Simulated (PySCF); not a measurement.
Gas-phase reaction: 6 C₄H₈ (trans-2-butene) ⇌ C₆H₆ + 6 C₃H₇ (i-propyl)

Energies from PySCF, thermal terms from the rigid-rotor harmonic-oscillator model, ideal gas at 1 bar. 'Table' is the NASA 1993 thermochemical table (part measured, part estimated). † marks an energy on the PBE0/def2-TZVP geometry and frequencies; other levels use their own. 6-31G* has spherical d functions here. Open shells (unrestricted): C₃H₇ (i-propyl) (multiplicity 2); the rest are closed-shell singlets. B3LYP is the form with VWN-RPA correlation. For this reaction the table lies outside the span of B3LYP, M06-2X, MP2, r2SCAN, ωB97M-V, ωB97X-V in their largest bases here; which side is off was not settled. The harmonic model lacks anharmonicity and excited electronic states, which grow with temperature; levels with a mode under 35 cm⁻¹ are left out. Internal rotation in C₄H₈ (trans-2-butene), C₃H₇ (i-propyl) is treated as a harmonic vibration of one conformer, which makes the entropy rough. The table's entry may be an old estimate for C₄H₈ (trans-2-butene), C₃H₇ (i-propyl) (not checked at source).

```
level               ΔH°(298 K), kJ  minus table  ΔG°(2000 K), kJ
------------------  --------------  -----------  ---------------
table                        708.7            -            316.1
B3LYP/6-31G*                 599.4       -109.3             44.4
B3LYP/def2-TZVP†             603.7       -105.0             30.5
HF/6-31G*                    330.5       -378.2           -195.8
HF/def2-TZVP†                359.9       -348.8           -213.3
PBE/def2-SVP                 600.1       -108.6             45.0
PBE0/def2-SVP†               558.1       -150.6            -15.1
PBE0/def2-TZVP               570.8       -137.9             -2.4
r2SCAN/def2-TZVP†            516.1       -192.6            -57.1
LDA/def2-TZVP†               702.1         -6.6            128.9
ωB97M-V/def2-TZVP†           657.5        -51.2             84.3
```
